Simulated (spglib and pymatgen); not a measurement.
Simulated powder pattern, Fe Kα, λ = 1.93735 Å (kinematic, ideal powder, no thermal factors, no anomalous dispersion; the 14 strongest lines at most, above 1 %, up to 2θ = 90°):

```csv
2θ (°),I/Imax (%)
23.61,34
24.63,99
25.47,42
27.37,100
30.04,95
31.63,57
34.38,41
39.04,31
40.21,63
40.45,36
40.71,38
41.04,70
62.78,27
70.94,29
```

To which candidate does the pattern belong?
(A) CsGa9Au5, P6₃/mmc (No. 194), a = b = 7.8284 Å, c = 12.4185 Å, α = β = 90.00°, γ = 120.00°
(B) Cd(GaCl4)2, Pc (No. 7), a = 7.1247 Å, b = 6.7108 Å, c = 13.0044 Å, α = γ = 90.00°, β = 92.40°
(C) Ga2NiCl8, C2/c (No. 15), a = 17.0165 Å, b = 7.8548 Å, c = 11.6157 Å, α = γ = 90.00°, β = 130.65°
(D) CsGaCl4, Pnma (No. 62), a = 11.8076 Å, b = 7.1085 Å, c = 9.4684 Å, α = β = γ = 90.00°

D, CsGaCl4, Pnma (No. 62), a = 11.8076 Å, b = 7.1085 Å, c = 9.4684 Å, α = β = γ = 90.00°

Other candidates: Ga2NiCl8, DFT-relaxed, Materials Project mp-580999; CsGa9Au5, DFT-relaxed, Materials Project mp-1192476; Cd(GaCl4)2, DFT-relaxed, Materials Project mp-1213982.

Structure: Materials Project mp-608516, relaxed with DFT. (spglib and pymatgen; tolerance 0.01 Å.)
